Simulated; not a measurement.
**Parameter sweep on Os (Im-3m, 1 atom in the cell)**

```
CELL_PARAMETERS angstrom
     -1.52063     1.52063     1.52063
      1.52063    -1.52063     1.52063
      1.52063     1.52063    -1.52063
ATOMIC_POSITIONS crystal
  Os 0.00000 0.00000 0.00000
```

Base run A: PBE run with an electronic-structure code, self-consistent single point.

Its settings: kpoints.mp_grid.grid = 10 10 10; kpoints.mp_grid.shift = 0.5 0.5 0.5; hamiltonian.xc = pbe; hamiltonian.pseudopotentials = {kind: paw} (the program's default PAW files); scf.occupations.method = cold; scf.occupations.width = 0.05 eV.

The starting cell was generated: these elements placed on a structure prototype, without a prior relaxation; it need not be a known phase or ordering of this composition. Spin polarisation is off. In the base run, with a pressure of about 19 GPa the cell is away from its equilibrium volume at this level. The program's pressure includes its estimate of the finite-basis (Pulay) stress.

ΔF is the free energy per atom less that of run A. 

| run | change | ΔF (meV/atom) | pressure (GPa) | iterations |
|---|---|---|---|---|
| A | base | 0.00 | 19.46 | 5 |
| B | scf.mixing.preconditioner: default (the program chose none) → none | 0.00 | 19.46 | 5 |
| C | scf.mixing.preconditioner: default (the program chose none) → kerker | 0.00 | 19.46 | 5 |
| D | scf.mixing.preconditioner: default (the program chose none) → kerker_dos | 0.00 | 19.46 | 7 |
| E | scf.mixing.preconditioner: default (the program chose none) → resta; scf.mixing.eps_inf: default → 5 | 0.00 | 19.46 | 5 |
| F | scf.mixing.preconditioner: default (the program chose none) → ldos | 0.00 | 19.46 | 5 |
| G | scf.mixing.preconditioner: default (the program chose none) → local_kerker | 0.00 | 19.46 | 5 |
| H | scf.mixing.preconditioner: default (the program chose none) → kerker; scf.mixing.q_tf: default → 0.2 | 0.00 | 19.46 | 5 |
| I | scf.mixing.preconditioner: default (the program chose none) → kerker; scf.mixing.q_tf: default → 0.5 | 0.00 | 19.46 | 5 |
| J | scf.mixing.preconditioner: default (the program chose none) → kerker; scf.mixing.q_tf: default → 1.5 | 0.00 | 19.46 | 5 |

Runs B, C, D, E, F, G, H, I, J gave the same state as A (within 1 meV/atom).

Keys are those of the program.
